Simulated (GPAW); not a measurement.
A computed N K-edge spectrum of one site in a crystal of N, Ti and Zr, with its zero at a photon energy of about 393.9 eV (raw 401.7 eV, less 7.8 eV of added terms; LDA puts this hole about 4 eV below PBE, itself good to a few eV). Method: GPAW, LDA, excited-electron core hole (neutral cell) in a small cell, dipole transitions, broadening that rises with energy.

Energy from the lowest empty level; intensity scaled to a mean of 1 over the first 20 eV:

```tsv
E (eV)	intensity
-2.0	0.00
-1.0	0.01
0.0	0.70
1.0	1.36
2.0	2.01
3.0	1.80
4.0	1.05
5.0	1.40
6.0	1.66
7.0	1.69
8.0	1.22
9.0	1.05
10.0	0.84
11.0	1.14
12.0	1.18
13.0	0.70
14.0	0.45
15.0	0.45
16.0	0.41
17.0	0.28
18.0	0.27
19.0	0.36
20.0	0.45
21.0	0.55
22.0	0.75
23.0	0.98
24.0	1.19
25.0	1.39
26.0	1.49
27.0	1.34
28.0	1.00
29.0	0.67
```

Which coordination does this site have?

A K edge sees empty p states; the first features are N p mixed into the empty d states of the Ti and Zr neighbours, and the broad ones above probably into the cations' higher empty bands. It is atom 4 of rock-salt (TiN)1-x(ZrN)x, x = 0.875, with 1 Ti at 2.22 Å, 4 Zr at 2.27 Å and 1 Zr at 2.31 Å (distorted octahedral). Its main maxima below 24 eV lie at 2.2 eV (2.04), 6.7 eV (1.72) and 11.6 eV (1.26). A near-edge spectrum doesn't fix the structure by itself; it is matched against candidates. The holes are only 6.4 Å apart, so the shape is probably not converged with cell size; no larger cell was run here. Lifetime broadening is put in by hand, and intensities beyond about 20 eV depend on it and on the partial waves.

Measured cost of this study's runs, whether or not they are used above (GPAW, LDA, Zr7TiN8, 16 atoms, k-mesh 4×4×4, cutoff 500 eV), all on 4 MPI ranks of Arm Neoverse V2, shared host:

| run | spectrum's k-mesh | empty bands | core hole | wall time |
| --- | --- | --- | --- | --- |
| SCF | – | – | – | 2.5 min |
| core-level spectrum | 6×6×6 | 137 | XCH | 15 min |

[Banner, clock and machine lines of the logs are left out without a mark of their own.]

[Logs are printed without paths, hosts, clocks, repeated set-up lines and the standing remarks that a program may print on its own settings, such as how far it seeks lower states.]

[Hosts, paths, dates, database ids (printed as entryN), source tags and the programs' standing remarks are cut or masked in the printed files.]

[Lists of maxima count a maximum above −3 eV only where it reaches 4 % of the highest in the window and stands out from its surroundings by 2 % of it (1.5 % where it reaches 55 %); shoulders and weaker maxima are passed over, and of the rest the first, up to two pre-edge ones and the few strongest are named.]
